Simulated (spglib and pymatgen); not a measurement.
A powder of GdFe4B is hexagonal.

Simulated powder pattern, Cu Kα1, λ = 1.54056 Å (kinematic, ideal powder, no thermal factors, no anomalous dispersion; the 18 strongest lines at most, above 1 %, up to 2θ = 90°):

| 2θ (°) | I/Imax (%) |
|---|---|
| 20.09 | 17 |
| 32.51 | 93 |
| 35.17 | 33 |
| 37.49 | 8.5 |
| 38.33 | 8.3 |
| 40.84 | 73 |
| 43.81 | 100 |
| 51.92 | 15 |
| 61.43 | 30 |
| 63.11 | 5.9 |
| 64.26 | 14 |
| 68.08 | 19 |
| 69.12 | 24 |
| 74.35 | 20 |
| 80.92 | 6.1 |
| 83.51 | 13 |
| 86.04 | 6.4 |
| 88.49 | 7.4 |

Q: Index the lines and give the lattice centring and cell parameters.

A: Centring P, a = 5.0989 Å, b = 5.0989 Å, c = 7.0388 Å, α = 90.00°, β = 90.00°, γ = 120.00°. Lines: 20.09° (1 0 -1 0), 32.51° (1 0 -1 2), 35.17° (1 1 -2 0), 37.49° (1 1 -2 1), 38.33° (0003), 40.84° (2 0 -2 0), 43.81° (1 1 -2 2), 51.92° (0004), 61.43° (2 1 -3 2), 63.11° (3 0 -3 0), 64.26° (1 1 -2 4), 68.08° (2 0 -2 4), 69.12° (3 0 -3 2), 74.35° (2 2 -4 0), 80.92° (2 0 -2 5), 83.51° (3 1 -4 2), 86.04° (3 0 -3 4), 88.49° (4 0 -4 0). The structure behind the pattern has space group P6/mmm (No. 191); the lines alone need not fix it.

Structure: Materials Project mp-1102349, relaxed with DFT. Worked out with spglib and pymatgen to 0.01 Å.
